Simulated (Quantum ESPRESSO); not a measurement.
KMgClF2, space group P4/mmm (No. 123):

```
CELL_PARAMETERS angstrom
      4.15845     0.00000     0.00000
      0.00000     4.95439     0.00000
      0.00000     0.00000     4.15845
ATOMIC_POSITIONS crystal
  K  0.50000 0.50000 0.50000
  Mg 0.00000 0.00000 0.00000
  Cl 0.00000 0.50000 0.00000
  F  0.50000 0.00000 0.00000
  F  0.00000 0.00000 0.50000
```
The cell was made here from a computed Materials Project entry: one of 3 F replaced by Cl, cell and atoms relaxed (PBE without dispersion, pw.x of a modified build of Quantum ESPRESSO, symmetry kept). The parent is KMgF3 in Pm-3m; whether this form has been observed was not checked. The swapped cell is a model, not a known phase. Stability against distortions was not tested.

```tsv
site	Wyckoff letter	site symmetry
K	d	4/mmm
Mg	a	4/mmm
Cl	b	4/mmm
F	f	mmm
```

Cores are frozen. Against all-electron runs on small test molecules, this scheme's |Vzz| missed by +10 % on K, −3 to −9 % on Cl, −6 to +4 % (−29 % in KF) on F. Mg had no test against all-electron runs.

### Question
Where does symmetry force the field gradient to vanish or to be axial, and what does the PAW reconstruction of the field gradient on a scalar-relativistic PBE ground state (Quantum ESPRESSO, JTH datasets) give?

### Answer
| site | by symmetry | Vzz (a.u.) | η_Q |
|---|---|---|---|
| K | axial, η = 0 (an axis of order 3 or more) | 0.183 | 0.00 |
| Mg | axial, η = 0 (an axis of order 3 or more) | 0.135 | 0.00 |
| Cl | axial, η = 0 (an axis of order 3 or more) | 0.673 | 0.00 |
| F | η is free | 0.647 | 0.24 |
